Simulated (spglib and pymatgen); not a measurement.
Mg6Si7Ni16: one structure

An unreduced description of a crystal follows.

```cif
data_Mg6Ni16Si7
_chemical_formula_sum 'Mg6 Ni16 Si7'
_space_group_name_H-M_alt 'P 1'
_space_group_IT_number 1
_cell_length_a 13.71504
_cell_length_b 7.91838
_cell_length_c 7.91838
_cell_angle_alpha 60.000
_cell_angle_beta 30.000
_cell_angle_gamma 73.221
loop_
_space_group_symop_operation_xyz
  'x, y, z'
loop_
_atom_site_label
_atom_site_type_symbol
_atom_site_fract_x
_atom_site_fract_y
_atom_site_fract_z
_atom_site_occupancy
Mg1 Mg 0.25168 0.90242 0.94435 1
Mg2 Mg 0.25168 0.31094 0.94435 1
Mg3 Mg 0.84316 0.90242 0.76139 1
Mg4 Mg 0.25168 0.31094 0.53583 1
Mg5 Mg 0.84316 0.31094 0.35287 1
Mg6 Mg 0.84316 0.90242 0.35287 1
Ni1 Ni 0.21581 0.93829 0.31700 1
Ni2 Ni 0.21581 0.61185 0.64344 1
Ni3 Ni 0.42940 0.25262 0.00267 1
Ni4 Ni 0.90148 0.72470 0.05851 1
Ni5 Ni 0.54225 0.93829 0.99056 1
Ni6 Ni 0.87903 0.27507 0.65378 1
Ni7 Ni 0.66544 0.96074 0.29455 1
Ni8 Ni 0.66544 0.48866 0.29455 1
Ni9 Ni 0.42940 0.72470 0.00267 1
Ni10 Ni 0.21581 0.93829 0.64344 1
Ni11 Ni 0.87903 0.27507 0.98022 1
Ni12 Ni 0.66544 0.48866 0.76663 1
Ni13 Ni 0.87903 0.60151 0.65378 1
Ni14 Ni 0.55259 0.27507 0.30666 1
Ni15 Ni 0.19336 0.48866 0.23871 1
Ni16 Ni 0.42940 0.72470 0.53059 1
Si1 Si 0.54742 0.60668 0.14861 1
Si2 Si 0.54742 0.10668 0.64861 1
Si3 Si 0.04742 0.10668 0.64861 1
Si4 Si 0.54742 0.60668 0.64861 1
Si5 Si 0.04742 0.60668 0.14861 1
Si6 Si 0.04742 0.60668 0.64861 1
Si7 Si 0.54742 0.10668 0.14861 1
```

**Question.** Reduce this cell to its standard setting and name the space group.

**Answer.** Cubic, point group m-3m, Pearson symbol cF116; the primitive cell holds 29 atoms. Sites, in one of the equivalent choices of origin:

Space group Fm-3m (No. 225); a = b = c = 11.1983 Å, α = β = γ = 90.00°

```json
[
 {"atom": "Mg", "site": "24e", "symmetry": "4m.m", "x": "0.0000", "y": "0.0000", "z": "0.2957"},
 {"atom": "Si", "site": "24d", "symmetry": "m.mm", "x": "0.0000", "y": "0.2500", "z": "0.2500"},
 {"atom": "Si", "site": "4a", "symmetry": "m-3m", "x": "0.0000", "y": "0.0000", "z": "0.0000"},
 {"atom": "Ni", "site": "32f", "symmetry": ".3m", "x": "0.3316", "y": "0.3316", "z": "0.3316"},
 {"atom": "Ni", "site": "32f", "symmetry": ".3m", "x": "0.1180", "y": "0.1180", "z": "0.1180"}
]
```

The structure is the DFT-relaxed one (GGA, GGA+U or r2SCAN) of Materials Project entry mp-570457. (spglib and pymatgen; tolerance 0.01 Å.)
